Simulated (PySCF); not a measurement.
Gas-phase reaction: VOF₃ + F₂O = VF₅ + 2 O

Computed with PySCF (xtb for GFN2) and rigid-rotor harmonic-oscillator thermochemistry at 1 bar. † marks an energy on the PBE0/def2-TZVP geometry and frequencies; other levels use their own. 6-31G* has spherical d functions here. Open shells (unrestricted): O (multiplicity 3, electronic degeneracy 9); the rest are closed-shell singlets. GFN2 has no spin-polarisation term. Spin-orbit splitting is ignored; it lowers the true energy and changes the entropy of O. The harmonic model lacks anharmonicity and excited electronic states, which grow with temperature; levels with a mode under 35 cm⁻¹ are left out. Soft modes under 120 cm⁻¹ make the harmonic entropy rough for VF₅.

```json
[
 {"level": "GFN2-xTB", "ΔE electronic, kJ": "777", "ΔH°(298 K), kJ": "773", "ΔS°(298 K), J/K": "96", "ΔG°(600 K), kJ": "713"},
 {"level": "HF/6-31G*", "ΔE electronic, kJ": "-249", "ΔH°(298 K), kJ": "-256", "ΔS°(298 K), J/K": "98", "ΔG°(600 K), kJ": "-318"},
 {"level": "HF/def2-TZVP†", "ΔE electronic, kJ": "-247", "ΔH°(298 K), kJ": "-252", "ΔS°(298 K), J/K": "99", "ΔG°(600 K), kJ": "-314"},
 {"level": "M06-2X/def2-TZVP†", "ΔE electronic, kJ": "226", "ΔH°(298 K), kJ": "220", "ΔS°(298 K), J/K": "99", "ΔG°(600 K), kJ": "158"},
 {"level": "PBE0/def2-SVP†", "ΔE electronic, kJ": "230", "ΔH°(298 K), kJ": "224", "ΔS°(298 K), J/K": "99", "ΔG°(600 K), kJ": "163"},
 {"level": "r2SCAN/def2-TZVP†", "ΔE electronic, kJ": "215", "ΔH°(298 K), kJ": "210", "ΔS°(298 K), J/K": "99", "ΔG°(600 K), kJ": "148"},
 {"level": "LDA/def2-TZVP†", "ΔE electronic, kJ": "445", "ΔH°(298 K), kJ": "440", "ΔS°(298 K), J/K": "99", "ΔG°(600 K), kJ": "378"},
 {"level": "ωB97X-V/def2-TZVP†", "ΔE electronic, kJ": "242", "ΔH°(298 K), kJ": "236", "ΔS°(298 K), J/K": "99", "ΔG°(600 K), kJ": "175"}
]
```
ΔH° is lowest at HF/6-31G* and highest at GFN2-xTB. No reference value is set beside these.
